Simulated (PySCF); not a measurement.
Gas-phase reaction: GeO₂ + 2 H₂O₂ ⇌ GeH₄ + 3 O₂

Energies from PySCF, thermal terms from the rigid-rotor harmonic-oscillator model, ideal gas at 1 bar. † marks an energy on the PBE0/def2-TZVP geometry and frequencies. Open shells (unrestricted): O₂ (multiplicity 3); the rest are closed-shell singlets. B3LYP is the form with VWN-RPA correlation. Ge: all electrons, no relativistic terms. GeO₂: computed as isolated molecules; such fragments, hydroxides, amides, oligomers or adducts are transient or little studied in the gas.

| level | ΔH°(298 K), kJ |
|---|---|
| B3LYP/def2-TZVP† | 329 |
| BLYP/def2-TZVP† | … |
| HF/def2-TZVP† | 49 |
| M06-2X/def2-TZVP† | … |
| PBE0/def2-SVP† | 233 |
| LDA/def2-TZVP† | … |

Question: Complete the blanks.

Answer: 
- BLYP/def2-TZVP†, ΔH°(298 K), kJ: 352
- M06-2X/def2-TZVP†, ΔH°(298 K), kJ: 386
- LDA/def2-TZVP†, ΔH°(298 K), kJ: 443
